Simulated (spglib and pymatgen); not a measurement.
Given:

```xyz
37
Lattice="7.0543 0.0000 0.0000 -1.9626 8.4449 0.0000 -2.6271 -3.6842 9.3643" Properties=species:S:1:pos:R:3 pbc="T T T"
Na    -0.9670     4.2180     0.0627
Na     0.6539     1.3605     2.8140
Mg     0.5287     7.6859     1.0020
Mg     1.9895    -2.9091     8.4073
Mg     3.9063     4.9566     4.5089
Mg    -1.4742    -0.2332     4.8105
Mg     1.8502     3.5212     6.5391
Mo     0.4279     4.8862     3.5116
Mo     2.0047    -0.0376     5.9276
Mo     4.0158     7.0118     1.5498
Mo    -1.5434    -2.3266     7.7724
Mo     4.2591     1.9614     2.2268
Mo    -1.7500     2.8140     7.1281
O     -1.0942     5.1349     4.3928
O      3.5173    -0.3339     5.0408
O      2.6290     7.8699     0.6930
O     -0.1152    -3.1608     8.5749
O      4.2743     5.4990     0.7285
O     -1.8824    -0.8493     8.6218
O      0.4493    -0.4979     1.3428
O      2.0210     5.1017     7.8707
O      0.7723     6.2847     2.4535
O      1.7847    -1.3763     7.0935
O      0.1470     3.5217     2.4207
O      2.1491     1.5559     6.7948
O      4.8647     2.2451     0.5506
O     -2.2795     2.4977     8.8100
O      3.9210     3.4880     3.0753
O     -1.5248     1.2788     6.2928
O      3.7033     6.6376     3.3122
O     -1.2438    -1.9025     6.0419
O      5.4689     1.0095     3.1801
O     -3.0691     3.7523     6.2479
O      1.7811     4.4711     4.7299
O      0.6175     0.0789     4.7880
O      2.7444     1.0056     2.1341
O     -0.1528     3.6935     7.1057
```

Reduce this cell to its standard setting and name the space group.

Triclinic, point group 1, Pearson symbol aP37; the primitive cell holds 37 atoms. Sites, in one of the equivalent choices of origin:

Space group P1 (No. 1); a = 7.0543 Å, b = 8.6700 Å, c = 10.4003 Å, α = 106.73°, β = 104.63°, γ = 103.08°

| atom | site | symmetry | x | y | z |
|---|---|---|---|---|---|
| Na | 1a | 1 | 0.0052 | 0.5024 | 0.0067 |
| Na | 1a | 1 | 0.2859 | 0.2922 | 0.3005 |
| Mg | 1a | 1 | 0.3810 | 0.9568 | 0.1070 |
| Mg | 1a | 1 | 0.6295 | 0.0472 | 0.8978 |
| Mg | 1a | 1 | 0.9548 | 0.7970 | 0.4815 |
| Mg | 1a | 1 | 0.0370 | 0.1965 | 0.5137 |
| Mg | 1a | 1 | 0.7231 | 0.7216 | 0.6983 |
| Mo | 1a | 1 | 0.4068 | 0.7422 | 0.3750 |
| Mo | 1a | 1 | 0.5955 | 0.2717 | 0.6330 |
| Mo | 1a | 1 | 0.8820 | 0.9025 | 0.1655 |
| Mo | 1a | 1 | 0.1144 | 0.0866 | 0.8300 |
| Mo | 1a | 1 | 0.7858 | 0.3360 | 0.2378 |
| Mo | 1a | 1 | 0.2205 | 0.6653 | 0.7612 |
| O | 1a | 1 | 0.2457 | 0.8127 | 0.4691 |
| O | 1a | 1 | 0.7534 | 0.1953 | 0.5383 |
| O | 1a | 1 | 0.6685 | 0.9642 | 0.0740 |
| O | 1a | 1 | 0.3317 | 0.0252 | 0.9157 |
| O | 1a | 1 | 0.8255 | 0.6851 | 0.0778 |
| O | 1a | 1 | 0.1598 | 0.3011 | 0.9207 |
| O | 1a | 1 | 0.1181 | 0.0036 | 0.1434 |
| O | 1a | 1 | 0.8696 | 0.9708 | 0.8405 |
| O | 1a | 1 | 0.4459 | 0.8585 | 0.2620 |
| O | 1a | 1 | 0.5817 | 0.1675 | 0.7575 |
| O | 1a | 1 | 0.2645 | 0.5298 | 0.2585 |
| O | 1a | 1 | 0.7142 | 0.5008 | 0.7256 |
| O | 1a | 1 | 0.7926 | 0.2915 | 0.0588 |
| O | 1a | 1 | 0.2237 | 0.7062 | 0.9408 |
| O | 1a | 1 | 0.8329 | 0.5563 | 0.3284 |
| O | 1a | 1 | 0.1578 | 0.4446 | 0.6720 |
| O | 1a | 1 | 0.9183 | 0.9403 | 0.3537 |
| O | 1a | 1 | 0.0796 | 0.0562 | 0.6452 |
| O | 1a | 1 | 0.9762 | 0.2677 | 0.3396 |
| O | 1a | 1 | 0.0180 | 0.7354 | 0.6672 |
| O | 1a | 1 | 0.6492 | 0.7498 | 0.5051 |
| O | 1a | 1 | 0.3426 | 0.2324 | 0.5113 |
| O | 1a | 1 | 0.5347 | 0.2185 | 0.2279 |
| O | 1a | 1 | 0.4747 | 0.7684 | 0.7588 |

Structure: Materials Project mp-1221409, relaxed with DFT. (spglib and pymatgen; tolerance 0.01 Å.)
